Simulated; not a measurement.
# Stack of 1T-PtS2 under 1T-PtSSe, upper layer turned by 180° in a perpendicular field

What dipole does a perpendicular field induce in the stack of 1T-PtS2 under 1T-PtSSe, upper layer turned by 180°, and does the gap follow? A positive field points along +c.

Main program and level: unnamed code; plane-wave DFT, PBE-D3(BJ), built-in PAW.

## 1. The starting structure

The cell holds 6 atoms: 3 S, 2 Pt and 1 Se. Its edges and angles: a = 3.615 Å, b = 3.615 Å, c = 45.386 Å, α = 90.0°, β = 90.0°, γ = 120.0°. Regions: layer 1: 1T-PtS2, 3 atoms (2 S and 1 Pt); layer 2: 1T-PtSSe, 3 atoms (1 Se, 1 Pt and 1 S). Vacuum lies along c.

## 2. Relaxing the slab

The starting cell is a guess, so the in-plane lattice and the atoms are relaxed first, with the slab cut off from its images along the normal.

input.yaml

```yaml
crystal:
  lattice:
    - [3.615, 0.0, 0.0]
    - [-1.8075, 3.1306818347, 0.0]
    - [0.0, 0.0, 45.3864940392]
  atoms:
    - { symbol: S, position: [0.6666666667, 0.3333333333, 0.4208300378] }
    - { symbol: Pt, position: [0.0, 0.0, 0.4430182067] }
    - { symbol: S, position: [0.3333333333, 0.6666666667, 0.4652063756] }
    - { symbol: Se, position: [0.6666666667, 0.3333333333, 0.5324069837] }
    - { symbol: Pt, position: [0.3333333333, 0.6666666667, 0.5594630602] }
    - { symbol: S, position: [0.0, 0.0, 0.5791699622] }
  periodic: [true, true, false]
kpoints:
  mp_grid: { grid: [12, 12, 1] }
hamiltonian:
  xc: pbe
  dispersion: d3bj
scf:
  occupations: { method: fermi_dirac, width: 0.05 }
  convergence: { dr2_threshold: 1.0e-09 }
relax:
  f_tol: 0.004
  max_steps: 90
  cell: {}
output:
  write_potential: true
  write_density: true
  volumetric_format: npy
```

Command:

```bash
dft run input.yaml --threads 2 --pin off --max-ram 3072MiB --backend cpu --events-out ev --progress --plain --runs-dir out
```

Numbers of over 12 decimals in the logs are rounded to 6 here.

What it wrote:

```text
Warning: relax.cell: scf.convergence.dr2_threshold = 1e-9 eV is looser than the 2.03131215406e-10 eV advised for a relaxation that steers and ends on the stress (1e-10 eV for each atom of the cell: 6, times the square of relax.cell.stress_2d_tol = 0.05 N/m over 17.2 Å (the atoms' height at the walk's start and 5 Å past either face), 2.909e-2 GPa, over a crystal's default 0.05). What an SCF threshold leaves in a stress goes as its square root, and in the free energy as the threshold itself, and one threshold admits the most on a small cell: [figures from the program's tests cut] Set scf.convergence.dr2_threshold to 2.03131215406e-10 eV or tighter. [rest of the remark cut]
Engine: dft, x86_64-unknown-linux-gnu
Pseudopotentials: kind: paw
Pseudopotential: S, paw, valence charge 6, recommended cutoff 420 eV (normal), S.paw
Pseudopotential: Pt, paw, valence charge 18, recommended cutoff 420 eV (normal), Pt.paw
Pseudopotential: Se, paw, valence charge 16, recommended cutoff 420 eV (normal), Se.paw
Functional definition: PBE
  parameter kappa = 0.804
  parameter beta = 0.066725
  exchange = pbe_x(kappa = kappa, mu = beta*pi^2/3)
  correlation = pbe_c(beta = beta)
Crystal: 6 atoms, lattice volume = 513.658 Å³
Basis set: ecut = 420 eV, 9883 PW (Γ), exchange–correlation on 50×50×640 points (8 copies of the dense FFT grid, shifted against one another)
Bands: 42, of which v1, the nominal top of the filled ones, is band 35 counted from 1 (34 counted from 0)
Symmetry: 6 space group operations
Space group: P3m1 (ITA 156), of the structure as read, at distance tolerance 8.0e-5 Å
k-points: 19 of 144 (time reversal used)
Non-local potential: S, projectors of the file, l = 0: 2, l = 1: 2, l = 2: 2
Non-local potential: Pt, projectors of the file, l = 0: 3, l = 1: 2, l = 2: 2, l = 3: 1
Non-local potential: Se, projectors of the file, l = 0: 2, l = 1: 2, l = 2: 3, l = 3: 1
PAW form: soft (Blöchl's): semilocal exchange-correlation on the pseudo side does not see the compensation charge
PAW one-centre angular grid: S, 110 points (default); XC on 64 Gauss nodes
PAW one-centre angular grid: Pt, 590 points (default); XC on 64 Gauss nodes
PAW one-centre angular grid: Se, 590 points (default); XC on 64 Gauss nodes
Initial density: superposition of atomic densities (neutral atoms: chi_scale 0, normalization atom), corrected by the library's trained network
Initial wavefunctions: pseudopotential atomic-orbital guess
Functional: x = pbe(κ = 0.804, μ = 0.219515), c = pbe(β = 0.066725)
SCF iter   1: F=—  HF=-33224.245086 eV  |F-HF|=—  |Δ(HF+E_count)|=         —  Δρ=2.37e-3  dr2=1.28e-1  ethr=1.77e-3  ⟨swp⟩=20.7  Hψ=6486  notcnv=0
preconditioner: auto → Resta (q_TF=auto, 1.957 Å⁻¹)  ε∞=2.3  [insulator: Δε(μ)=1.005 eV  Ē_g=9.613 eV  σ=0.050 eV  W_gap=1.00  n_scr=28 (ndim 8)  ℏωp=10.9 eV  f_vac=0.765  D(μ)=0.00/eV (n_scr^D=0)  ε∞_Penn≈2.3  vacuum switching on, ρ_ref=6.7e-3 e/Å³]
SCF iter   2: F=—  HF=-33224.243860 eV  |F-HF|=—  |Δ(HF+E_count)|=   1.23e-3  Δρ=2.17e-3  dr2=1.86e-1  ethr=1.83e-4  ⟨swp⟩=5.0  Hψ=1842  notcnv=0  defer=20
SCF iter   3: F=—  HF=-33224.227522 eV  |F-HF|=—  |Δ(HF+E_count)|=   1.63e-2  Δρ=9.05e-4  dr2=1.04e-2  ethr=1.83e-4  ⟨swp⟩=3.8  Hψ=1520  notcnv=0  defer=20
SCF iter   4: F=—  HF=-33224.227281 eV  |F-HF|=—  |Δ(HF+E_count)|=   2.40e-4  Δρ=4.52e-4  dr2=2.59e-3  ethr=1.49e-5  ⟨swp⟩=3.5  Hψ=1866  notcnv=0  defer=18
SCF iter   5: F=—  HF=-33224.227114 eV  |F-HF|=—  |Δ(HF+E_count)|=   1.68e-4  Δρ=2.33e-4  dr2=2.26e-4  ethr=3.70e-6  ⟨swp⟩=2.6  Hψ=1190  notcnv=0  defer=18
SCF iter   6: F=—  HF=-33224.227159 eV  |F-HF|=—  |Δ(HF+E_count)|=   4.51e-5  Δρ=1.21e-4  dr2=1.11e-4  ethr=3.24e-7  ⟨swp⟩=3.4  Hψ=1684  notcnv=0  defer=18
SCF iter   7: F=—  HF=-33224.227177 eV  |F-HF|=—  |Δ(HF+E_count)|=   1.83e-5  Δρ=3.56e-5  dr2=1.85e-5  ethr=1.58e-7  ⟨swp⟩=3.1  Hψ=1505  notcnv=0  defer=18
SCF iter   8: F=—  HF=-33224.227150 eV  |F-HF|=—  |Δ(HF+E_count)|=   2.74e-5  Δρ=1.32e-5  dr2=7.85e-7  ethr=2.65e-8  ⟨swp⟩=3.2  Hψ=1515  notcnv=0  defer=18
SCF iter   9: F=—  HF=-33224.227283 eV  |F-HF|=—  |Δ(HF+E_count)|=   1.33e-4  Δρ=4.97e-6  dr2=2.13e-7  ethr=1.12e-9  ⟨swp⟩=3.3  Hψ=1865  notcnv=0  defer=18
SCF iter  10: F=—  HF=-33224.227283 eV  |F-HF|=—  |Δ(HF+E_count)|=   5.39e-9  Δρ=2.40e-6  dr2=4.26e-8  ethr=3.05e-10  ⟨swp⟩=2.9  Hψ=1537  notcnv=0  defer=18
SCF iter  11: F=—  HF=-33224.227283 eV  |F-HF|=—  |Δ(HF+E_count)|=   1.37e-8  Δρ=1.08e-6  dr2=9.77e-9  ethr=6.08e-11  ⟨swp⟩=3.9  Hψ=1936  notcnv=0  defer=18
SCF iter  12: F=-33224.227283 eV  HF=-33224.227283 eV  |F-HF|=7.35e-10  |Δ(HF+E_count)|=   3.86e-9  Δρ=2.95e-7  dr2=7.23e-10  ethr=1.43e-12  ⟨swp⟩=10.9  Hψ=7129  notcnv=0
SCF 1 converged in 12 iterations: F = -33224.227283 eV  dr2 = 7.23e-10
  greatest PAW one-centre occupation: 1.000 electrons in one spin orbital (limit 2), on the Pt atom at site 4 (counted from 0), in its partial waves of l = 0
relax step   1: F+E_penalty+E_count = -33224.22728273 eV  Δ(F+E_penalty+E_count) = +0.000e0 eV  max|allowed force component| = 4.047e0 eV/Å  Δτ_max = 0.0000 Å  P = +17.501 N/m  Ω = 513.658 Å³  fix = [c, alpha, beta]  reactions: c +0.000 N/m  (12 SCF iters, accepted)
Crystal: 6 atoms, lattice volume = 518.456 Å³
Basis set: ecut = 420 eV, 10027 PW (Γ), exchange–correlation on 50×50×640 points (8 copies of the dense FFT grid, shifted against one another)
Initial density: handed on by an earlier stage of this run
Initial wavefunctions: those handed on with the density
iter 1 solved again at ethr=2.19e-4 eV; its pass at ethr=3.10e-3 eV (dr2=1.54e-1 eV) is discarded
SCF iter   1: F=—  HF=-33225.461613 eV  |F-HF|=—  |Δ(HF+E_count)|=         —  Δρ=7.31e-3  dr2=1.58e-1  ethr=2.19e-4  ⟨swp⟩=3.2  Hψ=5693  notcnv=0
preconditioner: auto → Resta (q_TF=auto, 1.954 Å⁻¹)  ε∞=2.5  [insulator: Δε(μ)=0.864 eV  Ē_g=8.952 eV  σ=0.050 eV  W_gap=1.00  n_scr=28 (ndim 8)  ℏωp=10.8 eV  f_vac=0.758  D(μ)=0.00/eV (n_scr^D=0)  ε∞_Penn≈2.5  vacuum switching on, ρ_ref=5.8e-3 e/Å³]
SCF iter   2: F=—  HF=-33225.445841 eV  |F-HF|=—  |Δ(HF+E_count)|=   1.58e-2  Δρ=4.14e-3  dr2=1.53e-1  ethr=2.19e-4  ⟨swp⟩=4.9  Hψ=1641  notcnv=0  defer=3
SCF iter   3: F=—  HF=-33225.446651 eV  |F-HF|=—  |Δ(HF+E_count)|=   8.10e-4  Δρ=2.78e-3  dr2=1.98e-1  ethr=2.19e-4  ⟨swp⟩=4.3  Hψ=1636  notcnv=0  defer=17
SCF iter   4: F=—  HF=-33225.433522 eV  |F-HF|=—  |Δ(HF+E_count)|=   1.31e-2  Δρ=1.05e-3  dr2=1.21e-2  ethr=2.19e-4  ⟨swp⟩=3.7  Hψ=1280  notcnv=0  defer=18
SCF iter   5: F=—  HF=-33225.433449 eV  |F-HF|=—  |Δ(HF+E_count)|=   7.24e-5  Δρ=4.59e-4  dr2=1.06e-3  ethr=1.73e-5  ⟨swp⟩=2.4  Hψ=1388  notcnv=0  defer=15
[...]
SCF iter  14: F=—  HF=-33225.495620 eV  |F-HF|=—  |Δ(HF+E_count)|=  4.15e-10  Δρ=1.94e-7  dr2=1.37e-9  ethr=8.39e-12  ⟨swp⟩=2.2  Hψ=1051  notcnv=0  defer=6
SCF iter  15: F=-33225.495620 eV  HF=-33225.495620 eV  |F-HF|=1.38e-10  |Δ(HF+E_count)|=  1.89e-10  Δρ=1.12e-7  dr2=4.07e-11  ethr=1.43e-12  ⟨swp⟩=10.6  Hψ=5436  notcnv=0
SCF 3 converged in 15 iterations: F = -33225.495620 eV  dr2 = 4.07e-11
relax step   3: F+E_penalty+E_count = -33225.49561963 eV  Δ(F+E_penalty+E_count) = -6.206e-2 eV  max|allowed force component| = 1.689e-1 eV/Å  Δτ_max = 0.1235 Å  P = +0.285 N/m  Ω = 506.039 Å³  energy of the carried Pulay correction = +4.076e-4 eV  fix = [c, alpha, beta]  reactions: c +0.000 N/m  (15 SCF iters, accepted)
[...]
relax step   4: F+E_penalty+E_count = -33225.50619974 eV  Δ(F+E_penalty+E_count) = -1.058e-2 eV  max|allowed force component| = 3.677e-2 eV/Å  Δτ_max = 0.1183 Å  P = -0.254 N/m  Ω = 506.106 Å³  energy of the carried Pulay correction = +4.040e-4 eV  fix = [c, alpha, beta]  reactions: c -0.000 N/m  (14 SCF iters, accepted)
[...]
relax step   5: F+E_penalty+E_count = -33225.50708701 eV  Δ(F+E_penalty+E_count) = -8.873e-4 eV  max|allowed force component| = 3.305e-2 eV/Å  Δτ_max = 0.0265 Å  P = -0.055 N/m  Ω = 506.499 Å³  energy of the carried Pulay correction = +3.828e-4 eV  fix = [c, alpha, beta]  reactions: c -0.000 N/m  (11 SCF iters, accepted)
[...]
relax step   6: F+E_penalty+E_count = -33225.50718028 eV  Δ(F+E_penalty+E_count) = -9.327e-5 eV  max|allowed force component| = 1.356e-2 eV/Å  Δτ_max = 0.0074 Å  P = -0.001 N/m  Ω = 506.301 Å³  energy of the carried Pulay correction = +3.935e-4 eV  fix = [c, alpha, beta]  reactions: c -0.000 N/m  (11 SCF iters, accepted)
[...]
relax step   7: F+E_penalty+E_count = -33225.50718582 eV  Δ(F+E_penalty+E_count) = -5.544e-6 eV  max|allowed force component| = 5.210e-3 eV/Å  Δτ_max = 0.0005 Å  P = +0.001 N/m  Ω = 506.310 Å³  energy of the carried Pulay correction = +3.930e-4 eV  fix = [c, alpha, beta]  reactions: c +0.000 N/m  (7 SCF iters, accepted)
[...]
relax step   8: F+E_penalty+E_count = -33225.50718587 eV  Δ(F+E_penalty+E_count) = -4.067e-8 eV  max|allowed force component| = 4.691e-5 eV/Å  Δτ_max = 0.0003 Å  P = +0.000 N/m  Ω = 506.331 Å³  energy of the carried Pulay correction = +3.919e-4 eV  fix = [c, alpha, beta]  reactions: c +0.000 N/m  (6 SCF iters, accepted)
Basis set: ecut = 420 eV, 9709 PW (Γ), exchange–correlation on 48×48×640 points (8 copies of the dense FFT grid, shifted against one another)
Initial wavefunctions: pseudopotential atomic-orbital guess (no wavefunctions were taken with the density)
iter 1 solved again at ethr=1.62e-7 eV; its pass at ethr=3.10e-3 eV (dr2=1.13e-4 eV) is discarded
SCF iter   1: F=—  HF=-33225.506694 eV  |F-HF|=—  |Δ(HF+E_count)|=         —  Δρ=1.30e-5  dr2=1.43e-7  ethr=1.62e-7  ⟨swp⟩=5.9  Hψ=9614  notcnv=0
SCF iter   2: F=—  HF=-33225.506869 eV  |F-HF|=—  |Δ(HF+E_count)|=   1.75e-4  Δρ=6.27e-6  dr2=6.02e-8  ethr=2.04e-10  ⟨swp⟩=4.5  Hψ=2485  notcnv=0
SCF iter   3: F=—  HF=-33225.506869 eV  |F-HF|=—  |Δ(HF+E_count)|=   3.39e-8  Δρ=3.11e-6  dr2=3.30e-7  ethr=8.60e-11  ⟨swp⟩=3.4  Hψ=1552  notcnv=0  recentre
SCF iter   4: F=—  HF=-33225.506869 eV  |F-HF|=—  |Δ(HF+E_count)|=   1.79e-8  Δρ=8.59e-7  dr2=3.59e-9  ethr=8.60e-11  ⟨swp⟩=2.4  Hψ=1105  notcnv=0
SCF iter   5: F=—  HF=-33225.506869 eV  |F-HF|=—  |Δ(HF+E_count)|=   1.06e-9  Δρ=3.61e-7  dr2=2.25e-9  ethr=5.12e-12  ⟨swp⟩=3.4  Hψ=1779  notcnv=0
SCF iter   6: F=-33225.506869 eV  HF=-33225.506869 eV  |F-HF|=1.53e-10  |Δ(HF+E_count)|=  1.82e-10  Δρ=1.81e-7  dr2=1.29e-10  ethr=1.43e-12  ⟨swp⟩=15.0  Hψ=6627  notcnv=0
SCF 9 converged in 6 iterations: F = -33225.506869 eV  dr2 = 1.29e-10
relax step   9: F+E_penalty+E_count = -33225.50686929 eV  Δ(F+E_penalty+E_count) = +3.166e-4 eV  max|allowed force component| = 1.176e-4 eV/Å  Δτ_max = 0.0000 Å  P = -0.006 N/m  Ω = 506.331 Å³  fix = [c, alpha, beta]  reactions: c -0.000 N/m  stress off target by 6.42e-3 N/m on what of the cell is left free  SCF on the basis re-selected at this cell (its energy is not comparable with the rows above)  (6 SCF iters)
basis re-selected at this cell: Δ(F+E_penalty+E_count) = +3.166e-4 eV, ΔP = -0.007 N/m vs the last step (what re-selecting the basis moved, of the pressure what is left beyond the Pulay correction that the steps carried, after the strain that the cell walked since its last selection, with what the two solves' SCF thresholds leave and, on support functions, any second-order correction that the steps lacked; it is no measure of the basis error at this ecutwfc). The dense FFT grid was sized anew with the basis: this SCF ran on 24×24×320 points, the steps before it on 25×25×320, so part of this shift can come from that change (see relax.cell in the input reference). [rest of the remark cut]
SCF converged after 6 iterations
Free energy (F): -33225.506869 eV
Harris-Foulkes:  -33225.506869 eV  (|F-HF|=1.53e-10)
Internal energy: -33225.506856 eV  (E = F + TS)
E sigma→0 (E₀):  -33225.506863 eV
Entropy (-TS):   -0.000013 eV (-0.002 meV/atom)
Fermi energy:    -5.319784 eV
--- Per-component energies (eV) ---
  E_band       = -2152.852393
  E_kinetic    = 1711.904942
  E_local      = -339296.662445  (includes V_loc(G=0)·N_el)
  E_nonlocal   = -112.645583
  E_hartree    = 168441.603230
  E_xc         = -918.854987
  E_vxc        = -965.887980  (∫ρ·V_xc dr)
  E_paw        = -22619.536876  (= ΣΔE_a)
  E_vpaw       = -372.765329  (= ΣTr[D̂ρ^β])
  E_aug_tail   = -0.000215  (compensation charges beyond the density's cutoff)
  E_ewald      = 159570.788865
  E_disp       = -2.103787  (pairwise vdW)
  E_smearing   = -0.000013  (= −TS)
  E_closure    = 0.000000  (closes the sum)
  Σ components = -33225.506869   (vs F -33225.506869, Δ=0.00e0)
--- Forces (eV/Å), atoms counted from 1 ---
  atom   1  S      0.00000000     0.00000000    -0.00011764
  atom   2  Pt     0.00000000    -0.00000000     0.00003873
  atom   3  S      0.00000000    -0.00000000     0.00004463
  atom   4  Se     0.00000000    -0.00000000    -0.00005426
  atom   5  Pt    -0.00000000    -0.00000000     0.00000554
  atom   6  S     -0.00000000     0.00000000     0.00008290
  max |Σ_I F_I| component: 1.02e-7 eV/Å
--- 2D stress c σ (N/m, compression-positive) ---
       -0.006417       0.000000      -0.000000
        0.000000      -0.006417      -0.000000
       -0.000000      -0.000000      -0.000000
  P = ½ c Tr σ = -0.0064 N/m
--- Band table (eV; the first three rows and the last of 19) ---
  k-point 0: bands = [... 31 lower, -6.9468, -6.2235, -6.2235, -6.0876, -3.4511, -3.4511, -3.0043, -3.0043, ... 3 higher]
  k-point 1: bands = [... 31 lower, -6.7891, -6.2108, -6.1985, -5.8567, -3.8591, -3.5761, -3.4599, -3.1116, ... 3 higher]
  k-point 2: bands = [... 31 lower, -6.7117, -6.2185, -6.1951, -5.8605, -4.4763, -4.1583, -3.8061, -3.3144, ... 3 higher]
  k-point 18: bands = [... 31 lower, -7.3939, -7.2559, -7.1124, -6.8607, -4.5726, -4.4722, -4.4624, -3.6869, ... 3 higher]
  the weakly bound empty levels are not read free of the cell's end (no_gap_told)
--- Relaxed structure (8 steps of the walk, 8 accepted, 1 SCFs on fresh bases) ---
  F+E_penalty+E_count = -33225.50686929 eV   max|allowed force component| = 1.176e-4 eV/Å   (the final SCF, on the basis selected at the relaxed cell)
  cell:  # Å, volume = 506.3313 Å³
    - [3.589126, 0, 0]
    - [-1.794563, 3.108275, 0]
    - [0, 0, 45.3864940392]
  atoms:
    - { symbol: S, position: [0.666667, 0.333333, 0.415734] }
    - { symbol: Pt, position: [-6.657688539092353e-19, 0, 0.442605] }
    - { symbol: S, position: [0.333333, 0.666667, 0.469149] }
    - { symbol: Se, position: [0.666667, 0.333333, 0.528365] }
    - { symbol: Pt, position: [0.333333, 0.666667, 0.558491] }
    - { symbol: S, position: [1.0593991780916758e-17, 0, 0.585752] }
```

It took 5 min on 2 threads of Intel Xeon at 2.70GHz, shared host; peak memory 0.89 GiB.

The steps of the relaxation:

```csv
step,energy less that of the first step (eV),largest force component (eV/Å),volume (Å³)
1,0.0000,4.0469,513.66
2,-1.2063,0.7449,518.46
3,-1.2683,0.1689,506.04
4,-1.2789,0.0368,506.11
5,-1.2798,0.0330,506.50
6,-1.2799,0.0136,506.30
7,-1.2799,0.0052,506.31
8,-1.2799,0.0000,506.33
9*,-1.2796,0.0001,506.33
```

Relaxation steps marked * repeat the geometry before them on a plane-wave basis chosen anew for their cell, so energy and pressure can jump there.

Forces are held to the 6 operations that the run works with; a distortion that breaks them can't arise in this run.

```csv
cell as run,before,after,change
a (Å),3.615,3.589,-0.7 %
b (Å),3.615,3.589,-0.7 %
```

The atoms that moved most (Å, along periodic axes as changes of fractional coordinates times the final cell, across vacuum about the mean position):

```csv
atom,dx,dy,dz,length
S6,0.000,0.000,0.299,0.299
S1,0.000,0.000,-0.231,0.231
Se4,0.000,0.000,-0.183,0.183
S3,0.000,0.000,0.179,0.179
Pt5,0.000,0.000,-0.044,0.044
Pt2,0.000,0.000,-0.019,0.019
```

Final coordinates:

```cif
data_structure
_symmetry_space_group_name_H-M 'P 1'
_symmetry_Int_Tables_number 1
_cell_length_a 3.5891
_cell_length_b 3.5891
_cell_length_c 45.3865
_cell_angle_alpha 90.000
_cell_angle_beta 90.000
_cell_angle_gamma 120.000
_cell_volume 506.33
loop_
_atom_site_label
_atom_site_type_symbol
_atom_site_fract_x
_atom_site_fract_y
_atom_site_fract_z
_atom_site_occupancy
S1 S 0.66667 0.33333 0.41573 1
Pt2 Pt 0.00000 0.00000 0.44260 1
S3 S 0.33333 0.66667 0.46915 1
Se4 Se 0.66667 0.33333 0.52836 1
Pt5 Pt 0.33333 0.66667 0.55849 1
S6 S 0.00000 0.00000 0.58575 1
```

The lattice constant a goes from 3.615 to 3.589 Å.

[end of part 1 of 2]

[Logs are printed without paths, hosts, clocks, repeated set-up lines and the standing remarks that a program may print on its own settings, such as how far it seeks lower states.]

[Hosts, paths, dates, database ids (printed as entryN), source tags and the programs' standing remarks are cut or masked in the printed files.]

[Maps of the electrostatic potential energy from the program leave out the sawtooth potential of an applied field or a dipole correction, so their vacuum need not be flat; planar profiles and work functions include it.]
